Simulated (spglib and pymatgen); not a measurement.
## CeTeCl in Pnma

Space group Pnma (No. 62); a = 7.928 Å, b = 4.484 Å, c = 9.434 Å, α = β = γ = 90.00°

```tsv
atom	site	symmetry	x	y	z
Ce	4c	.m.	0.2383	0.2500	0.3669
Te	4c	.m.	0.0382	0.7500	0.1678
Cl	4c	.m.	0.3646	0.2500	0.0605
```

Question: Generate every atomic position in the conventional cell.

Answer: 12 atoms, in fractional coordinates:

| atom | x | y | z |
|---|---|---|---|
| Ce | 0.2383 | 0.2500 | 0.3669 |
| Ce | 0.2617 | 0.7500 | 0.8669 |
| Ce | 0.7383 | 0.2500 | 0.1331 |
| Ce | 0.7617 | 0.7500 | 0.6331 |
| Te | 0.0382 | 0.7500 | 0.1678 |
| Te | 0.4618 | 0.2500 | 0.6678 |
| Te | 0.5382 | 0.7500 | 0.3322 |
| Te | 0.9618 | 0.2500 | 0.8322 |
| Cl | 0.1354 | 0.7500 | 0.5605 |
| Cl | 0.3646 | 0.2500 | 0.0605 |
| Cl | 0.6354 | 0.7500 | 0.9395 |
| Cl | 0.8646 | 0.2500 | 0.4395 |

Structure: Materials Project mp-1102615, relaxed with DFT. By spglib and pymatgen, symprec 0.01 Å.
